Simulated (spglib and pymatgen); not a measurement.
## Na2Mo2Se2O11: one structure

An unreduced description of a crystal follows.

```
CELL_PARAMETERS angstrom
     -1.17769     5.94653    -6.73858
      0.95430     0.28983     9.00899
      7.96649     5.27090    -3.98303
ATOMIC_POSITIONS crystal
  Mo 0.33190 0.05876 0.45897
  Mo 0.27010 0.49696 0.95897
  Mo 0.01830 0.70256 0.00517
  Mo 0.08010 0.26436 0.50517
  Na 0.67510 0.38066 0.73207
  Na 0.67140 0.12696 0.98207
  Na 0.67880 0.63436 0.48207
  Na 0.67510 0.88066 0.23207
  O  0.28130 0.10596 0.70657
  O  0.06890 0.65536 0.75757
  O  0.43620 0.05686 0.26317
  O  0.43450 0.73326 0.03907
  O  0.30200 0.25756 0.48207
  O  0.92940 0.85136 0.99607
  O  0.36210 0.60616 0.52717
  O  0.42080 0.90996 0.46807
  O  0.04820 0.50376 0.98207
  O  0.46780 0.58846 0.76317
  O  0.33470 0.94706 0.92507
  O  0.91400 0.70446 0.20097
  O  0.91570 0.02806 0.42507
  O  0.65450 0.39856 0.02717
  O  0.01550 0.81426 0.53907
  O  0.40980 0.39896 0.96807
  O  0.94040 0.36236 0.49607
  O  0.97530 0.29996 0.20657
  O  0.69570 0.36276 0.43697
  O  0.37490 0.46136 0.25757
  O  0.98810 0.15516 0.93697
  O  0.88240 0.17286 0.70097
  Se 0.36640 0.29766 0.12117
  Se 0.98380 0.46366 0.34297
  Se 0.98120 0.96106 0.84297
  Se 0.36900 0.80026 0.62117
```

Q: Reduce this cell to its standard setting and name the space group.

A: Monoclinic, point group 2/m, Pearson symbol mS68; the primitive cell holds 34 atoms. Sites, in one of the equivalent choices of origin:

Space group C2/c (No. 15); a = 16.8680 Å, b = 6.6406 Å, c = 9.5742 Å, α = γ = 90.00°, β = 114.40°

| atom | site | symmetry | x | y | z |
|---|---|---|---|---|---|
| Na | 4c | -1 | 0.2500 | 0.2500 | 0.0000 |
| Na | 4e | 2 | 0.0000 | 0.2463 | 0.7500 |
| Mo | 8f | 1 | 0.1028 | 0.2809 | 0.2269 |
| Se | 8f | 1 | 0.3317 | 0.2513 | 0.3891 |
| O | 8f | 1 | 0.0580 | 0.2342 | 0.0311 |
| O | 8f | 1 | 0.1069 | 0.0405 | 0.3070 |
| O | 4e | 2 | 0.0000 | 0.3769 | 0.2500 |
| O | 8f | 1 | 0.2262 | 0.2555 | 0.2360 |
| O | 8f | 1 | 0.3783 | 0.1038 | 0.2951 |
| O | 8f | 1 | 0.3223 | 0.0970 | 0.5255 |

Coordinates from mp-1195277 of the Materials Project (computed, not measured). (spglib and pymatgen; tolerance 0.01 Å.)
